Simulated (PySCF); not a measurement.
Gas-phase reaction: 2 (CH₃)₃SiH + 3 Si ⇌ C₆H₅ (phenyl) + 5 SiH₃

Computed with PySCF (xtb for GFN2) and rigid-rotor harmonic-oscillator thermochemistry at 1 bar. † marks an energy on the PBE0/def2-TZVP geometry and frequencies; other levels use their own. Open shells (unrestricted): Si (multiplicity 3), C₆H₅ (phenyl) (multiplicity 2), SiH₃ (multiplicity 2); the rest are closed-shell singlets. GFN2 has no spin-polarisation term. Spin-orbit splitting is ignored; it lowers the true energy and changes the entropy of Si. B3LYP is the form with VWN-RPA correlation.

ωB97M-V/def2-TZVP† gives ΔH°(298 K) = 272 kJ.

Task: What do B3LYP/def2-TZVP†, GFN2-xTB, PBE/def2-TZVP† give?

Result: B3LYP/def2-TZVP†: 178 kJ; GFN2-xTB: -254 kJ; PBE/def2-TZVP†: 172 kJ. For scale, ΔH°(298 K) is 272 kJ at this level, 232 kJ at ωB97X-V/def2-TZVP†, and runs from -254 to 272 kJ over the 13 levels computed.
